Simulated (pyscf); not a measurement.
Routes from H₃Sn–SnH₃ (SMILES [SnH3][SnH3]) + HBr (SMILES Br)

Candidate steps break at most two bonds and form at most two. Each was searched with GFN2-xTB (tblite) first. Single points on ωB97X-D3(BJ)/def2-SVP structures (PySCF, gas phase). Energies: ωB97M-D3(BJ)/def2-TZVP, kcal/mol, from the separated reactants, singlet surface; ΔG‡ with ideal gas, 1 atm, RRHO with modes under 100 cm⁻¹ raised to 100, one conformer, R ln 2 for chiral ones without a mode under 150 cm⁻¹.

| products | type | ΔE‡ | ΔE | ΔG‡ 298 K | ΔG‡ 900 K | ν‡ (cm⁻¹) |
|---|---|---|---|---|---|---|
| Br–SnH₂–SnH₃ + H₂ | four-centre exchange | 28.6 | -19.5 | 37.0 | 54.8 | 1031i |
| Br–SnH₃ + SnH₄ | four-centre exchange | 36.7 | -10.3 | 44.4 | 62.0 | 926i |

Plain bond fissions and candidates not yet searched are not listed, and one of them may be faster. Each barrier is that of the saddle found; lower ones may exist. Elements up to Kr have no core potential and no relativistic terms here. Elements past Kr carry the def2 core potentials, without spin-orbit coupling.
